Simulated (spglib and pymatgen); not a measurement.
Space group R-3c, hexagonal axes (No. 167); a = b = 7.9217 Å, c = 20.7011 Å, α = β = 90.00°, γ = 120.00°

```json
[
 {"atom": "Eu", "site": "6b", "symmetry": "-3.", "x": "0.0000", "y": "0.0000", "z": "0.0000"},
 {"atom": "Ge", "site": "36f", "symmetry": "1", "x": "0.0131", "y": "0.2081", "z": "0.1359"},
 {"atom": "Ge", "site": "6a", "symmetry": "32", "x": "0.0000", "y": "0.0000", "z": "0.2500"},
 {"atom": "Rh", "site": "18e", "symmetry": ".2", "x": "0.3162", "y": "0.3162", "z": "0.7500"}
]
```

Task: Which lines does a powder of this crystal give with Cu Kα radiation (λ = 1.54184 Å)?

Result: Simulated powder pattern, Cu Kα, λ = 1.54184 Å (kinematic, ideal powder, no thermal factors, no anomalous dispersion; the 30 strongest lines at most, above 1 %, up to 2θ = 90°):

```
2θ (°)  d (Å)  I/Imax (%)                      hkl
------  -----  ----------  -----------------------
25.94   3.435          47               (1 1 -2 3)
31.28   2.859          39               (0 2 -2 4)
34.47   2.602          40               (1 1 -2 6)
34.87   2.573          71               (2 1 -3 1)
35.70   2.515          17               (1 2 -3 2)
37.13   2.421          70               (0 1 -1 8)
38.85   2.318         100               (2 1 -3 4)
39.40   2.287          56               (3 0 -3 0)
41.07   2.198          26               (1 2 -3 5)
45.61   1.989          80               (1 1 -2 9)
47.71   1.906          23    (0 3 -3 6)+(3 0 -3 6)
47.78   1.904          59               (2 2 -4 3)
51.15   1.786          22               (1 3 -4 4)
52.96   1.729          13               (3 1 -4 5)
56.92   1.618         6.8              (2 1 -3 10)
60.39   1.533         9.1               (3 1 -4 8)
61.59   1.506         8.6               (3 2 -5 4)
61.99   1.497          16               (4 1 -5 0)
63.60   1.463          19    (4 1 -5 3)+(1 4 -5 3)
65.27   1.430          18               (0 4 -4 8)
68.08   1.377          38  (3 0 -3 12)+(0 3 -3 12)
68.30   1.373          22    (1 4 -5 6)+(4 1 -5 6)
69.24   1.357         7.1              (2 1 -3 13)
75.82   1.255         9.1    (4 1 -5 9)+(1 4 -5 9)
78.98   1.212         9.6               (5 0 -5 8)
84.79   1.143          15               (6 0 -6 0)
85.82   1.132         6.4              (2 2 -4 15)
87.73   1.112         7.0               (1 5 -6 8)
88.76   1.102         6.5              (1 2 -3 17)
88.79   1.102          14               (4 3 -7 4)
```

Structure: Materials Project mp-1191926, relaxed with DFT. Worked out with spglib and pymatgen to 0.01 Å.
